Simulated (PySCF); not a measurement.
Gas-phase reaction: TiCl₄ + NH + H₂ = TiCl₄.NH₃

Energies from PySCF, thermal terms from the rigid-rotor harmonic-oscillator model, ideal gas at 1 bar. † marks an energy on the PBE0/def2-TZVP geometry and frequencies; other levels use their own. CCSD(T) freezes the core. 6-31G* has spherical d functions here. Open shells (unrestricted): NH (multiplicity 3); the rest are closed-shell singlets. B3LYP is the form with VWN-RPA correlation. Adducts (TiCl₄.NH₃) have no counterpoise correction, and HF, PBE, BLYP, B3LYP and PBE0 lack dispersion. TiCl₄.NH₃: computed as isolated molecules; such fragments, hydroxides, amides, oligomers or adducts are transient or little studied in the gas. CCSD(T) isn't extrapolated to the basis-set limit. Warning, large T1 diagnostic: TiCl₄, TiCl₄.NH₃ (CCSD(T)/def2-SVP†).

| level | ΔH°(298 K), kJ |
|---|---|
| B3LYP/def2-TZVP† | -431 |
| BLYP/def2-TZVP† | [?] |
| CCSD(T)/def2-SVP† | -449 |
| HF/6-31G* | [?] |
| HF/def2-TZVP† | -283 |
| PBE/def2-TZVP† | [?] |
| PBE0/def2-SVP† | [?] |
| LDA/def2-TZVP† | -586 |
| ωB97X-V/def2-TZVP† | -468 |

Task: Some entries are withheld; supply them.

Result: 
- BLYP/def2-TZVP†, ΔH°(298 K), kJ: -420
- HF/6-31G*, ΔH°(298 K), kJ: -302
- PBE/def2-TZVP†, ΔH°(298 K), kJ: -465
- PBE0/def2-SVP†, ΔH°(298 K), kJ: -481
